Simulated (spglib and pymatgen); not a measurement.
```cif
data_Ge4Li4O16Sc4
_chemical_formula_sum 'Li4 Sc4 Ge4 O16'
_space_group_name_H-M_alt 'Pnma'
_space_group_IT_number 62
_space_group_name_Hall '-P 2ac 2n'
_cell_length_a 10.77111
_cell_length_b 6.05708
_cell_length_c 5.02411
_cell_angle_alpha 90.000
_cell_angle_beta 90.000
_cell_angle_gamma 90.000
loop_
_atom_site_label
_atom_site_type_symbol
_atom_site_symmetry_multiplicity
_atom_site_Wyckoff_symbol
_atom_site_fract_x
_atom_site_fract_y
_atom_site_fract_z
_atom_site_occupancy
Li1 Li 4 a 0.00000 0.00000 0.00000 1
Sc1 Sc 4 c 0.27184 0.25000 0.00376 1
Ge1 Ge 4 c 0.09007 0.25000 0.44969 1
O1 O 4 c 0.09715 0.25000 0.79637 1
O2 O 4 c 0.44188 0.25000 0.19953 1
O3 O 8 d 0.17312 0.02977 0.28506 1
```

Task: Do the factor-group analysis of the Γ-point phonons.

Result: Point group mmm, 28 atoms in the primitive cell, 84 modes. Γ = 11Ag + 7B1g + 11B2g + 7B3g + 10Au + 14B1u + 10B2u + 14B3u. Acoustic: B1u + B2u + B3u. IR active: 13B1u + 9B2u + 13B3u. Raman active: 11Ag + 7B1g + 11B2g + 7B3g. Silent: 10Au. (Labels as in phonopy's character tables, standard setting.)

The structure is the DFT-relaxed one (GGA, GGA+U or r2SCAN) of Materials Project entry mp-504948. Analysis: spglib and pymatgen, 0.01 Å.
